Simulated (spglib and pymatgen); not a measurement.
# TiPt$_{8}$ in I4/mmm

Space group I4/mmm (No. 139); a = b = 8.3599 Å, c = 3.9123 Å, α = β = γ = 90.00°

```
atom  site  symmetry       x       y       z
----  ----  --------  ------  ------  ------
Ti      2a     4/mmm  0.0000  0.0000  0.0000
Pt      8h      m.2m  0.3381  0.3381  0.0000
Pt      8i      m2m.  0.0000  0.3293  0.0000
```

Question: Do the factor-group analysis of the Γ-point phonons.

Answer: Point group 4/mmm, 9 atoms in the primitive cell, 27 modes. Γ = 2A1g + 2A2g + 2B1g + 2B2g + 2Eg + 3A2u + B1u + B2u + 5Eu. Acoustic: A2u + Eu. IR active: 2A2u + 4Eu. Raman active: 2A1g + 2B1g + 2B2g + 2Eg. Silent: 2A2g + B1u + B2u. (Labels as in phonopy's character tables, standard setting.)

Structure: Materials Project mp-30852, relaxed with DFT. (spglib and pymatgen; tolerance 0.01 Å.)
